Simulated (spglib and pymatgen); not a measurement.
```
CELL_PARAMETERS angstrom
      7.57390     0.00000     0.00000
      0.00000     4.42957     0.00000
      0.00000     0.00000     8.93647
ATOMIC_POSITIONS crystal
  Eu 0.45825 0.75000 0.68241
  Eu 0.54175 0.25000 0.31759
  Eu 0.04175 0.25000 0.18241
  Eu 0.95825 0.75000 0.81759
  Cd 0.64130 0.25000 0.93937
  Cd 0.35870 0.75000 0.06063
  Cd 0.85870 0.75000 0.43937
  Cd 0.14130 0.25000 0.56063
  Au 0.75420 0.25000 0.62758
  Au 0.24580 0.75000 0.37242
  Au 0.74580 0.75000 0.12758
  Au 0.25420 0.25000 0.87242
```

Task: Give it as an XYZ file.

Result: 
```xyz
12
Lattice="7.5739 0.0000 0.0000 0.0000 4.4296 0.0000 0.0000 0.0000 8.9365" Properties=species:S:1:pos:R:3 pbc="T T T"
Eu     3.4707     3.3222     6.0983
Eu     4.1032     1.1074     2.8381
Eu     0.3162     1.1074     1.6301
Eu     7.2577     3.3222     7.3064
Cd     4.8571     1.1074     8.3947
Cd     2.7168     3.3222     0.5418
Cd     6.5037     3.3222     3.9264
Cd     1.0702     1.1074     5.0101
Au     5.7122     1.1074     5.6083
Au     1.8617     3.3222     3.3281
Au     5.6486     3.3222     1.1401
Au     1.9253     1.1074     7.7964
```

Coordinates from mp-11084 of the Materials Project (computed, not measured). By spglib and pymatgen, symprec 0.01 Å.
